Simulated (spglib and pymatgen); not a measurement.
## CaGa: a form to analyse

Space group Cmcm (No. 63); a = 4.250 Å, b = 11.333 Å, c = 4.328 Å, α = 90.00°, β = 90.00°, γ = 90.00°

```
atom  site  symmetry       x       y       z
----  ----  --------  ------  ------  ------
Ca      4c       m2m  0.0000  0.3557  0.2500
Ga      4c       m2m  0.0000  0.0650  0.2500
```

Task: Compute the powder pattern for neutron radiation (λ = 1.5401 Å).

Result: Simulated powder pattern, neutron, λ = 1.5401 Å (kinematic, ideal powder, no thermal factors, coherent scattering alone; the 30 strongest lines at most, above 1 %, up to 2θ = 90°):

```json
[
 {"2θ (°)": "15.62", "I/Imax (%)": "26", "hkl": "(020)"},
 {"2θ (°)": "22.32", "I/Imax (%)": "25", "hkl": "(110)"},
 {"2θ (°)": "30.48", "I/Imax (%)": "85", "hkl": "(111)"},
 {"2θ (°)": "31.54", "I/Imax (%)": "9.7", "hkl": "(040)"},
 {"2θ (°)": "31.66", "I/Imax (%)": "42", "hkl": "(130)"},
 {"2θ (°)": "37.91", "I/Imax (%)": "58", "hkl": "(041)"},
 {"2θ (°)": "38.01", "I/Imax (%)": "100", "hkl": "(131)"},
 {"2θ (°)": "41.69", "I/Imax (%)": "40", "hkl": "(002)"},
 {"2θ (°)": "42.50", "I/Imax (%)": "38", "hkl": "(200)"},
 {"2θ (°)": "47.79", "I/Imax (%)": "12", "hkl": "(112)"},
 {"2θ (°)": "52.82", "I/Imax (%)": "24", "hkl": "(061)"},
 {"2θ (°)": "53.20", "I/Imax (%)": "7.7", "hkl": "(042)"},
 {"2θ (°)": "53.27", "I/Imax (%)": "33", "hkl": "(132)"},
 {"2θ (°)": "58.25", "I/Imax (%)": "56", "hkl": "(241)"},
 {"2θ (°)": "61.05", "I/Imax (%)": "42", "hkl": "(202)"},
 {"2θ (°)": "61.19", "I/Imax (%)": "40", "hkl": "(170)"},
 {"2θ (°)": "63.44", "I/Imax (%)": "8.2", "hkl": "(222)"},
 {"2θ (°)": "69.19", "I/Imax (%)": "21", "hkl": "(113)"},
 {"2θ (°)": "70.03", "I/Imax (%)": "32", "hkl": "(261)"},
 {"2θ (°)": "70.34", "I/Imax (%)": "31", "hkl": "(311)+(242)"},
 {"2θ (°)": "70.98", "I/Imax (%)": "11", "hkl": "(330)"},
 {"2θ (°)": "73.59", "I/Imax (%)": "20", "hkl": "(043)"},
 {"2θ (°)": "73.65", "I/Imax (%)": "35", "hkl": "(133)"},
 {"2θ (°)": "74.78", "I/Imax (%)": "34", "hkl": "(331)"},
 {"2θ (°)": "76.78", "I/Imax (%)": "59", "hkl": "(172)"},
 {"2θ (°)": "84.39", "I/Imax (%)": "13", "hkl": "(063)"},
 {"2θ (°)": "85.24", "I/Imax (%)": "8.9", "hkl": "(281)"},
 {"2θ (°)": "85.84", "I/Imax (%)": "18", "hkl": "(332)"},
 {"2θ (°)": "88.87", "I/Imax (%)": "33", "hkl": "(243)"},
 {"2θ (°)": "89.24", "I/Imax (%)": "11", "hkl": "(0 10 1)"}
]
```

Structure: Materials Project mp-6914, relaxed with DFT. (spglib and pymatgen; tolerance 0.01 Å.)
